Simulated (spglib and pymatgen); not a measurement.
Space group Fm-3c (No. 226); a = b = c = 12.167 Å, α = β = γ = 90.00°

```tsv
atom	site	symmetry	x	y	z
K	8a	432	0.2500	0.2500	0.2500
Zn	96i	m..	0.0000	0.1187	0.1802
Zn	8b	m-3.	0.0000	0.0000	0.0000
```

Question: What layers does a cut along (110) meet, and what is the surface unit cell?

Answer: Surface mesh 8.603 Å × 12.167 Å, angle 90.0°, area 104.68 Å². The stacking repeats (up to a lateral shift) every 4.302 Å. Layers (atoms within 0.1 Å grouped), per mesh:

| layer | height (Å) | atoms | gap to next (Å) |
|---|---|---|---|
| 1 | 0.00 | Zn2 | 0.18 |
| 2 | 0.18 | Zn4 | 0.53 |
| 3 | 0.71 | Zn4 | 0.49 |
| 4 | 1.20 | Zn2 | 0.53 |
| 5 | 1.73 | K2 Zn2 | 0.53 |
| 6 | 2.26 | Zn2 | 0.49 |
| 7 | 2.75 | Zn4 | 0.53 |
| 8 | 3.28 | Zn4 | 0.18 |
| 9 | 3.46 | Zn2 | 0.84 |

Structure: Materials Project mp-784, relaxed with DFT. Analysis: spglib and pymatgen, 0.01 Å.
